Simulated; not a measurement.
One thermal frame of Li (bcc), cell Li128, begun in the crystal structure [in the run: it stayed crystalline; mean temperature 443 K (target 420 K); density 0.53 g/cm³], 420 K, computed (plane waves, PAW) at several levels on the same positions and k-sampling (one point, (1/4, 1/4, 1/4)); no spin polarisation or spin-orbit coupling.

The frame comes from MD with PBE. The base level is PBE (cutoff 420 eV), whose static pressure on this k-sampling is -0.2 GPa. On the run's last frame a denser k-mesh moved the forces by 0.007 eV/Å rms, the static pressure by -0.01 GPa and the free energy by -1 meV/atom, which is about how far such values are converged. That check is the base level's. Differences between levels on one k-sampling err less than the absolute values. Cutoffs of the other levels: 500 eV for r2SCAN, the files' default (420 eV for most) otherwise. Volume per atom 21.56 Å³.

```csv
level,static pressure less the base's (GPa),rms force change from the base (eV/Å),cost
PBE,0,0,(base)
r2SCAN,[?],0.02,(not compared)
```

**Question.** Complete the blanks.

**Answer.** 
- r2SCAN, static pressure less the base's (GPa): +0.4

The program is a code for electronic structure.
